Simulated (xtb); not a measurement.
xtb input (GFN2-xTB):

```bash
xtb mol.xyz --gfn 2 --sp --chrg 1 --uhf 0
```
mol.xyz:
```
3

Al     0.08743083     0.01634629     0.06463959
H     -0.35206385    -1.45883506    -0.37059039
H     -0.78453698     1.24633333    -0.46972425
```

Output:

```
           -------------------------------------------------
          |                Calculation Setup                |
           -------------------------------------------------

           -------------------------------------------------
          |                 G F N 2 - x T B                 |
           -------------------------------------------------

        Reference                      10.1021/acs.jctc.8b01176
      * Hamiltonian:
        H0-scaling (s, p, d)           1.850000    2.230000    2.230000
        zeta-weighting                 0.500000
      * Dispersion:
        s8                             2.700000
        a1                             0.520000
        a2                             5.000000
        s9                             5.000000
      * Repulsion:
        kExp                           1.500000    1.000000
        rExp                           1.000000
      * Coulomb:
        alpha                          2.000000
        third order                    shell-resolved
        anisotropic                    true
        a3                             3.000000
        a5                             4.000000
        cn-shift                       1.200000
        cn-exp                         4.000000
        max-rad                        5.000000

          ...................................................
          :                      SETUP                      :
          :.................................................:
          :  # basis functions                  12          :
          :  # atomic orbitals                  11          :
          :  # shells                            5          :
          :  # electrons                         4          :
          :  max. iterations                   250          :
          :  Hamiltonian                  GFN2-xTB          :
          :  restarted?                      false          :
          :  GBSA solvation                  false          :
          :  PC potential                    false          :
          :  electronic temp.          300.0000000     K    :
          :  accuracy                    1.0000000          :
          :  -> integral cutoff          0.2500000E+02      :
          :  -> integral neglect         0.1000000E-07      :
          :  -> SCF convergence          0.1000000E-05 Eh   :
          :  -> wf. convergence          0.1000000E-03 e    :
          :  Broyden damping             0.4000000          :
          :  net charge                          1          :
          :  unpaired electrons                  0          :
          ...................................................

 iter      E             dE          RMSdq      gap      omega  full diag
   1     -1.4432528 -0.144325E+01  0.360E+01    3.57       0.0  T
   2     -1.5363769 -0.931240E-01  0.168E+01    1.16       1.0  T
   3     -1.5365824 -0.205525E-03  0.982E+00    1.45       1.0  T
   4     -1.5376226 -0.104025E-02  0.113E+00    1.14       1.0  T
   5     -1.5379472 -0.324591E-03  0.588E-01    1.30       1.0  T
   6     -1.5380298 -0.825447E-04  0.130E-01    1.27       1.0  T
   7     -1.5380328 -0.300554E-05  0.401E-02    1.27       1.4  T
   8     -1.5380329 -0.128845E-06  0.115E-02    1.26       5.0  T
   9     -1.5380329 -0.148083E-07  0.662E-03    1.26       8.7  T
  10     -1.5380329 -0.743519E-08  0.598E-04    1.26      96.6  T
  11     -1.5380329 -0.370084E-10  0.669E-05    1.26     863.0  T

   *** convergence criteria satisfied after 11 iterations ***

         #    Occupation            Energy/Eh            Energy/eV
      -------------------------------------------------------------
         1        2.0000           -0.7773116             -21.1517
         2        2.0000           -0.6855529             -18.6548 (HOMO)
         3                         -0.6391029             -17.3909 (LUMO)
         4                         -0.5635607             -15.3353
         5                         -0.5578090             -15.1788
         6                         -0.5040591             -13.7161
         7                         -0.4786900             -13.0258
       ...                                ...                  ...
        11                          0.5070466              13.7974
      -------------------------------------------------------------
                  HL-Gap            0.0464500 Eh            1.2640 eV
             Fermi-level           -0.6623279 Eh          -18.0229 eV

 SCC (total)                   0 d,  0 h,  0 min,  0.002 sec
 SCC setup                      ...        0 min,  0.000 sec (  5.190%)
 Dispersion                     ...        0 min,  0.000 sec (  1.903%)
 classical contributions        ...        0 min,  0.000 sec (  1.012%)
 integral evaluation            ...        0 min,  0.000 sec ( 10.642%)
 iterations                     ...        0 min,  0.001 sec ( 63.505%)
 molecular gradient             ...        0 min,  0.000 sec ( 10.560%)
 printout                       ...        0 min,  0.000 sec (  6.552%)

         :::::::::::::::::::::::::::::::::::::::::::::::::::::
         ::                     SUMMARY                     ::
         :::::::::::::::::::::::::::::::::::::::::::::::::::::
         :: total energy              -1.529388509840 Eh    ::
         :: gradient norm              0.035573736276 Eh/a0 ::
         :: HOMO-LUMO gap              1.263968913544 eV    ::
         ::.................................................::
         :: SCC energy                -1.538032932743 Eh    ::
         :: -> isotropic ES            0.166482718033 Eh    ::
         :: -> anisotropic ES         -0.005801506996 Eh    ::
         :: -> anisotropic XC          0.004054657187 Eh    ::
         :: -> dispersion             -0.000333499773 Eh    ::
         :: repulsion energy           0.008644422902 Eh    ::
         :: add. restraining           0.000000000000 Eh    ::
         :: total charge               1.000000000000 e     ::
         :::::::::::::::::::::::::::::::::::::::::::::::::::::

           -------------------------------------------------
          |                Property Printout                |
           -------------------------------------------------

    * Orbital Energies and Occupations

         #    Occupation            Energy/Eh            Energy/eV
      -------------------------------------------------------------
         1        2.0000           -0.7773116             -21.1517
         2        2.0000           -0.6855529             -18.6548 (HOMO)
         3                         -0.6391029             -17.3909 (LUMO)
         4                         -0.5635607             -15.3353
         5                         -0.5578090             -15.1788
         6                         -0.5040591             -13.7161
         7                         -0.4786900             -13.0258
         8                         -0.4572166             -12.4415
         9                         -0.4465138             -12.1503
        10                          0.2612681               7.1095
        11                          0.5070466              13.7974
      -------------------------------------------------------------
                  HL-Gap            0.0464500 Eh            1.2640 eV
             Fermi-level           -0.6623279 Eh          -18.0229 eV

     #   Z          covCN         q      C6AA      α(0)
     1  13 Al       1.733     0.841   168.024    31.691
     2   1 H        0.866     0.080     1.995     2.212
     3   1 H        0.866     0.080     1.995     2.212

 Mol. C6AA /au·bohr⁶  :        243.543918
 Mol. C8AA /au·bohr⁸  :      18498.941732
 Mol. α(0) /au        :         36.115359

Wiberg/Mayer (AO) data.
Note: The following floating-point exceptions are signalling: IEEE_DENORMAL
normal termination of xtb
largest (>0.10) Wiberg bond orders for each atom

 ---------------------------------------------------------------------------
     #   Z sym  total        # sym  WBO       # sym  WBO       # sym  WBO
 ---------------------------------------------------------------------------
     1  13 Al   1.759 --     2 H    0.880     3 H    0.880
     2   1 H    0.994 --     1 Al   0.880     3 H    0.114
     3   1 H    0.994 --     1 Al   0.880     2 H    0.114
 ---------------------------------------------------------------------------

Topologies differ in total number of bonds
Writing topology from bond orders to xtbtopo.mol

molecular dipole:
                 x           y           z       tot (Debye)
 q only:       -0.032      -0.006      -0.024
   full:        0.281       0.053       0.208       0.898
molecular quadrupole (traceless):
                xx          xy          yy          xz          yz          zz
 q only:       -0.348      -0.191       0.873       0.238      -0.014      -0.526
  q+dip:       -0.383      -0.252       1.355       0.864       0.051      -0.973
   full:        1.199       0.657      -2.977      -0.766       0.056       1.778

           -------------------------------------------------
          | TOTAL ENERGY               -1.529388509840 Eh   |
          | GRADIENT NORM               0.035573736276 Eh/α |
          | HOMO-LUMO GAP               1.263968913544 eV   |
           -------------------------------------------------

------------------------------------------------------------------------
------------------------------------------------------------------------
 total:
 SCF:
```

This state (charge 1, singlet) is run at the relaxed geometry of the species with charge 0 and multiplicity 2.
